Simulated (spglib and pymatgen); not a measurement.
Space group R3m, hexagonal axes (No. 160); a = 4.363 Å, b = 4.363 Å, c = 21.350 Å, α = 90.00°, β = 90.00°, γ = 120.00°

| atom | site | symmetry | x | y | z |
|---|---|---|---|---|---|
| Cd | 3a | 3m | 0.0000 | 0.0000 | 0.4997 |
| Hg | 3a | 3m | 0.0000 | 0.0000 | 0.0001 |
| Se | 3a | 3m | 0.0000 | 0.0000 | 0.1258 |
| Se | 3a | 3m | 0.0000 | 0.0000 | 0.6244 |

**Question.** List all atoms of the conventional cell.

**Answer.** 12 atoms, in fractional coordinates:

```json
[
 {"atom": "Cd", "x": "0.0000", "y": "0.0000", "z": "0.4997"},
 {"atom": "Cd", "x": "0.3333", "y": "0.6667", "z": "0.1664"},
 {"atom": "Cd", "x": "0.6667", "y": "0.3333", "z": "0.8330"},
 {"atom": "Hg", "x": "0.0000", "y": "0.0000", "z": "0.0001"},
 {"atom": "Hg", "x": "0.3333", "y": "0.6667", "z": "0.6668"},
 {"atom": "Hg", "x": "0.6667", "y": "0.3333", "z": "0.3334"},
 {"atom": "Se", "x": "0.0000", "y": "0.0000", "z": "0.1258"},
 {"atom": "Se", "x": "0.3333", "y": "0.6667", "z": "0.7925"},
 {"atom": "Se", "x": "0.6667", "y": "0.3333", "z": "0.4591"},
 {"atom": "Se", "x": "0.0000", "y": "0.0000", "z": "0.6244"},
 {"atom": "Se", "x": "0.3333", "y": "0.6667", "z": "0.2911"},
 {"atom": "Se", "x": "0.6667", "y": "0.3333", "z": "0.9577"}
]
```

Coordinates from mp-1226733 of the Materials Project (computed, not measured). (spglib and pymatgen; tolerance 0.01 Å.)
